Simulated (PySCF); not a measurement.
Gas-phase reaction: 4 GaCl + 2 HF + 4 F ⇌ 2 GaHCl₂ + Ga₂F₆

Computed with PySCF and rigid-rotor harmonic-oscillator thermochemistry at 1 bar. † marks an energy on the PBE0/def2-TZVP geometry and frequencies; other levels use their own. 6-31G* has spherical d functions here. Open shells (unrestricted): F (multiplicity 2); the rest are closed-shell singlets. Spin-orbit splitting is ignored; it lowers the true energy and changes the entropy of F. Ga: all electrons, no relativistic terms. GaHCl₂, Ga₂F₆: computed as isolated molecules; such fragments, hydroxides, amides, oligomers or adducts are transient or little studied in the gas.

r2SCAN/def2-TZVP† gives ΔH°(298 K) = -2048 kJ.

Q: What do PBE/def2-SVP, HF/6-31G*, ωB97X-V/def2-TZVP† give?

A: PBE/def2-SVP: -2079 kJ; HF/6-31G*: -1516 kJ; ωB97X-V/def2-TZVP†: -2038 kJ. For scale, ΔH°(298 K) is -2048 kJ at this level, -1966 kJ at ωB97M-V/def2-TZVP†, and runs from -2367 to -1485 kJ over the 18 levels computed.
